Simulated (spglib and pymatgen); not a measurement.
# NaGeSbO5: one structure

```yaml
crystal:
  lattice:
    - [3.36184, -4.44538, 0.00000]
    - [3.36184, 4.44538, 0.00000]
    - [-3.01965, 0.00000, 6.57898]
  atoms:
    - { symbol: Na, position: [0.33312, 0.66688, 0.75000] }
    - { symbol: Na, position: [0.66688, 0.33312, 0.25000] }
    - { symbol: Ge, position: [0.31407, 0.68593, 0.25000] }
    - { symbol: Ge, position: [0.68593, 0.31407, 0.75000] }
    - { symbol: Sb, position: [0.00000, 0.00000, 0.50000] }
    - { symbol: Sb, position: [0.00000, 0.00000, 0.00000] }
    - { symbol: O, position: [0.07914, 0.92086, 0.75000] }
    - { symbol: O, position: [0.92086, 0.07914, 0.25000] }
    - { symbol: O, position: [0.09201, 0.68717, 0.38447] }
    - { symbol: O, position: [0.90799, 0.31283, 0.61553] }
    - { symbol: O, position: [0.31283, 0.90799, 0.11553] }
    - { symbol: O, position: [0.68717, 0.09201, 0.88447] }
    - { symbol: O, position: [0.37099, 0.24553, 0.57770] }
    - { symbol: O, position: [0.62901, 0.75447, 0.42230] }
    - { symbol: O, position: [0.75447, 0.62901, 0.92230] }
    - { symbol: O, position: [0.24553, 0.37099, 0.07770] }
```

**Question.** Give it as an XYZ file.

**Answer.** 
```xyz
16
Lattice="3.3618 -4.4454 0.0000 3.3618 4.4454 0.0000 -3.0196 0.0000 6.5790" Properties=species:S:1:pos:R:3 pbc="T T T"
Na     1.0971     1.4837     4.9342
Na     2.6069    -1.4837     1.6447
Ge     2.6069     1.6531     1.6447
Ge     1.0971    -1.6531     4.9342
Sb    -1.5098     0.0000     3.2895
Sb     0.0000     0.0000     0.0000
O      1.0971     3.7418     4.9342
O      2.6069    -3.7418     1.6447
O      1.4585     2.6457     2.5294
O      2.2455    -2.6457     4.0496
O      3.7553     2.6457     0.7601
O     -0.0513    -2.6457     5.8189
O      0.3282    -0.5577     3.8007
O      3.3758     0.5577     2.7783
O      1.8660    -0.5577     6.0678
O      1.8380     0.5577     0.5112
```

Coordinates from mp-6526 of the Materials Project (computed, not measured). By spglib and pymatgen, symprec 0.01 Å.
